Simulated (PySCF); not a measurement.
Gas-phase reaction: 3 SnO2 ⇌ 3 SnO + O3

Computed with PySCF and rigid-rotor harmonic-oscillator thermochemistry at 1 bar. † marks an energy on the PBE0/def2-TZVP geometry and frequencies. MP2 and CCSD(T) freeze the core. All species are closed-shell singlets. B3LYP is the form with VWN-RPA correlation. Sn: scalar-relativistic def2 core potential, no spin-orbit coupling. SnO2: computed as isolated molecules; such fragments, hydroxides, amides, oligomers or adducts are transient or little studied in the gas. MP2 isn't extrapolated to the basis-set limit. CCSD(T) isn't extrapolated to the basis-set limit. Strong static correlation: O3. Warning, large T1 diagnostic: O3, SnO, SnO2 (CCSD(T)/def2-TZVPP†).

ωB97X-V/def2-TZVP† gives ΔH°(298 K) = 122 kJ.

Question: What do CCSD(T)/def2-TZVPP†, MP2/def2-TZVPP†, B3LYP/def2-TZVP† give?

Answer: CCSD(T)/def2-TZVPP†: 123 kJ; MP2/def2-TZVPP†: 132 kJ; B3LYP/def2-TZVP†: 97 kJ. For scale, ΔH°(298 K) is 122 kJ at this level, 107 kJ at ωB97M-V/def2-TZVP†, and runs from -20 to 185 kJ over the 18 levels computed.
